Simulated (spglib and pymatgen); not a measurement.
```cif
data_Nb8Zn16
_chemical_formula_sum 'Nb8 Zn16'
_space_group_name_H-M_alt 'P63/mmc'
_space_group_IT_number 194
_space_group_name_Hall '-P 6c 2c'
_cell_length_a 5.02845
_cell_length_b 5.02845
_cell_length_c 16.26019
_cell_angle_alpha 90.000
_cell_angle_beta 90.000
_cell_angle_gamma 120.000
loop_
_atom_site_label
_atom_site_type_symbol
_atom_site_symmetry_multiplicity
_atom_site_Wyckoff_symbol
_atom_site_fract_x
_atom_site_fract_y
_atom_site_fract_z
_atom_site_occupancy
Nb1 Nb 4 f 0.66667 0.33333 0.15685 1
Nb2 Nb 4 e 0.00000 0.00000 0.09086 1
Zn1 Zn 6 h 0.16078 0.32156 0.25000 1
Zn2 Zn 6 g 0.50000 0.50000 0.50000 1
Zn3 Zn 4 f 0.33333 0.66667 0.12685 1
```

Question: List the strongest reflections for Mo Kα radiation (λ = 0.71073 Å).

Answer: Simulated powder pattern, Mo Kα, λ = 0.71073 Å (kinematic, ideal powder, no thermal factors, no anomalous dispersion; the 30 strongest lines at most, above 1 %, up to 2θ = 45°):

```csv
2θ (°),I/Imax (%),hkl
15.68,9.1,(1 0 -1 5)
16.25,39,(1 1 -2 0)
17.77,64,(1 0 -1 6)
18.96,19,(2 0 -2 1)
19.13,100,(1 1 -2 4)
19.45,63,(2 0 -2 2)
19.97,16,(1 0 -1 7)
20.14,14,(0008)
20.26,17,(2 0 -2 3)
21.34,3.7,(2 0 -2 4)
22.25,3.3,(1 0 -1 8)
28.01,4.4,(2 1 -3 5)
28.34,7.7,(3 0 -3 0)
29.26,26,(2 1 -3 6)
29.41,3.1,(1 0 -1 11)
30.13,26,(3 0 -3 4)
30.41,4.9,(0 0 0 12)
30.69,9.9,(2 1 -3 7)
31.66,24,(2 0 -2 10)
32.84,29,(2 2 -4 0)
33.78,11,(2 0 -2 11)
35.99,3.4,(2 0 -2 12)
37.58,13,(3 1 -4 6)
38.25,3.8,(2 0 -2 13)
38.46,7.0,(4 0 -4 2)
38.73,3.8,(3 1 -4 7)
38.83,9.6,(2 2 -4 8)
43.92,3.8,(4 1 -5 0)
44.32,3.5,(1 1 -2 16)
44.56,8.1,(3 2 -5 6)
```

The structure is the DFT-relaxed one (GGA, GGA+U or r2SCAN) of Materials Project entry mp-30798. Worked out with spglib and pymatgen to 0.01 Å.
